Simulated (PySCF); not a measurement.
Gas-phase reaction: 2 SnO2 + SnH2 + 2 H2O ⇌ 3 Sn(OH)2

Energies from PySCF (xtb for GFN2), thermal terms from the rigid-rotor harmonic-oscillator model, ideal gas at 1 bar. † marks an energy on the PBE0/def2-TZVP geometry and frequencies; other levels use their own. MP2 and CCSD(T) freeze the core. All species are closed-shell singlets. B3LYP is the form with VWN-RPA correlation. Sn: scalar-relativistic def2 core potential, no spin-orbit coupling. SnO2, SnH2, Sn(OH)2: computed as isolated molecules; such fragments, hydroxides, amides, oligomers or adducts are transient or little studied in the gas. MP2 isn't extrapolated to the basis-set limit; its ΔH°(298 K) is -945.5 kJ in def2-SVP and -939.7 kJ in def2-TZVPP. CCSD(T) isn't extrapolated to the basis-set limit; its ΔH°(298 K) is -968.1 kJ in def2-SVP and -954.6 kJ in def2-TZVPP. The harmonic model lacks anharmonicity and excited electronic states, which grow with temperature; levels with a mode under 35 cm⁻¹ are left out. Internal rotation in Sn(OH)2 is treated as a harmonic vibration of one conformer, which makes the entropy rough. Warning, large T1 diagnostic: SnO2 (CCSD(T)/def2-TZVPP†).

| level | ΔE electronic, kJ | ΔH°(298 K), kJ | ΔS°(298 K), J/K | ΔG°(2500 K), kJ |
|---|---|---|---|---|
| B3LYP/def2-TZVP† | -1011 | -983 | -234 | -461 |
| BLYP/def2-TZVP† | -929 | -901 | -234 | -379 |
| CCSD(T)/def2-TZVPP† | -983 | -955 | -234 | -433 |
| GFN2-xTB | -1007 | -983 | -222 | -506 |
| MP2/def2-SVP† | -973 | -945 | -234 | -424 |
| PBE0/def2-QZVP† | -1032 | -1004 | -234 | -483 |
| PBE0/def2-SVP† | -1081 | -1053 | -234 | -531 |
| LDA/def2-TZVP† | -1033 | -1005 | -234 | -483 |
| ωB97M-V/def2-TZVP† | -1072 | -1044 | -234 | -522 |
ΔH° is lowest at PBE0/def2-SVP† and highest at BLYP/def2-TZVP†. No reference value is set beside these.
